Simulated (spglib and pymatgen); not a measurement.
```cif
data_Ag3Au3Pd6
_chemical_formula_sum 'Ag3 Pd6 Au3'
_space_group_name_H-M_alt 'R3m :H'
_space_group_IT_number 160
_space_group_name_Hall 'R 3 -2"'
_cell_length_a 2.83612
_cell_length_b 2.83612
_cell_length_c 27.80242
_cell_angle_alpha 90.000
_cell_angle_beta 90.000
_cell_angle_gamma 120.000
loop_
_atom_site_label
_atom_site_type_symbol
_atom_site_symmetry_multiplicity
_atom_site_Wyckoff_symbol
_atom_site_fract_x
_atom_site_fract_y
_atom_site_fract_z
_atom_site_occupancy
Ag1 Ag 3 a 0.00000 0.00000 0.99794 1
Pd1 Pd 3 a 0.00000 0.00000 0.50168 1
Pd2 Pd 3 a 0.00000 0.00000 0.24887 1
Au1 Au 3 a 0.00000 0.00000 0.75152 1
```

Q: How many optical modes are there at Γ, of which symmetry, and which show in IR and Raman spectra?

A: Point group 3m, 4 atoms in the primitive cell, 12 modes. Γ = 4A1 + 4E. Acoustic: A1 + E. IR active: 3A1 + 3E. Raman active: 3A1 + 3E. Silent: none. (Labels as in phonopy's character tables, standard setting.)

The structure is the DFT-relaxed one (GGA, GGA+U or r2SCAN) of Materials Project entry mp-1229031. (spglib and pymatgen; tolerance 0.01 Å.)
